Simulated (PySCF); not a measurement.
Gas-phase reaction: 6 SiH2F ⇌ 2 SiHF2 + i-Si4H10 + F2

Method: PySCF energies plus ideal-gas RRHO corrections (1 bar). † marks an energy on the PBE0/def2-TZVP geometry and frequencies; other levels use their own. MP2 freezes the core. Open shells (unrestricted): SiH2F (multiplicity 2), SiHF2 (multiplicity 2); the rest are closed-shell singlets. SiH2F, SiHF2: computed as isolated molecules; such fragments, hydroxides, amides, oligomers or adducts are transient or little studied in the gas. MP2 isn't extrapolated to the basis-set limit; its ΔH°(298 K) is 71.0 kJ in def2-SVP and 98.9 kJ in def2-TZVPP. The harmonic model lacks anharmonicity and excited electronic states, which grow with temperature; levels with a mode under 35 cm⁻¹ are left out. Internal rotation in i-Si4H10 is treated as a harmonic vibration of one conformer, which makes the entropy rough.

ΔH° and ΔS° at 298 K: BLYP/def2-TZVP† 103 kJ, -344 J/K; HF/def2-TZVP† 324 kJ, -344 J/K; M06-2X/def2-TZVP† 112 kJ, -344 J/K; MP2/def2-SVP† 71 kJ, -344 J/K; PBE0/def2-TZVP 60 kJ, -344 J/K; LDA/def2-TZVP† -42 kJ, -344 J/K.

Q: With the heat capacities included, give log10 K (1 bar) at 500, 1400, 1800, 2000, 2500 K from BLYP/def2-TZVP†, HF/def2-TZVP†, M06-2X/def2-TZVP†, MP2/def2-SVP†, PBE0/def2-TZVP, LDA/def2-TZVP†.

A: 
```json
[
 {"T (K)": "500", "BLYP/def2-TZVP†": "-28.5", "HF/def2-TZVP†": "-51.7", "M06-2X/def2-TZVP†": "-29.5", "MP2/def2-SVP†": "-25.2", "PBE0/def2-TZVP": "-24.1", "LDA/def2-TZVP†": "-13.4"},
 {"T (K)": "1400", "BLYP/def2-TZVP†": "-20.5", "HF/def2-TZVP†": "-28.8", "M06-2X/def2-TZVP†": "-20.9", "MP2/def2-SVP†": "-19.4", "PBE0/def2-TZVP": "-18.9", "LDA/def2-TZVP†": "-15.2"},
 {"T (K)": "1800", "BLYP/def2-TZVP†": "-19.3", "HF/def2-TZVP†": "-25.8", "M06-2X/def2-TZVP†": "-19.6", "MP2/def2-SVP†": "-18.4", "PBE0/def2-TZVP": "-18.1", "LDA/def2-TZVP†": "-15.1"},
 {"T (K)": "2000", "BLYP/def2-TZVP†": "-18.9", "HF/def2-TZVP†": "-24.7", "M06-2X/def2-TZVP†": "-19.1", "MP2/def2-SVP†": "-18.0", "PBE0/def2-TZVP": "-17.7", "LDA/def2-TZVP†": "-15.1"},
 {"T (K)": "2500", "BLYP/def2-TZVP†": "-18.0", "HF/def2-TZVP†": "-22.6", "M06-2X/def2-TZVP†": "-18.2", "MP2/def2-SVP†": "-17.3", "PBE0/def2-TZVP": "-17.1", "LDA/def2-TZVP†": "-15.0"}
]
```
